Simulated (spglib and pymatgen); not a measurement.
Space group Ibam (No. 72); a = 6.345 Å, b = 11.786 Å, c = 14.574 Å, α = 90.00°, β = 90.00°, γ = 90.00°

```csv
atom,site,symmetry,x,y,z
Cs,8j,..m,0.2578,0.3790,0.0000
Hg,4b,222,0.0000,0.5000,0.2500
Hg,8g,.2.,0.0000,0.1557,0.2500
S,16k,1,0.2776,0.1319,0.1433
```

Task: Decompose the zone-centre vibrations into irreducible representations and say which are IR or Raman active.

Result: Point group mmm, 18 atoms in the primitive cell, 54 modes. Γ = 6Ag + 8B1g + 6B2g + 7B3g + 5Au + 7B1u + 7B2u + 8B3u. Acoustic: B1u + B2u + B3u. IR active: 6B1u + 6B2u + 7B3u. Raman active: 6Ag + 8B1g + 6B2g + 7B3g. Silent: 5Au. (Labels as in phonopy's character tables, standard setting.)

Coordinates from mp-1105419 of the Materials Project (computed, not measured). By spglib and pymatgen, symprec 0.01 Å.
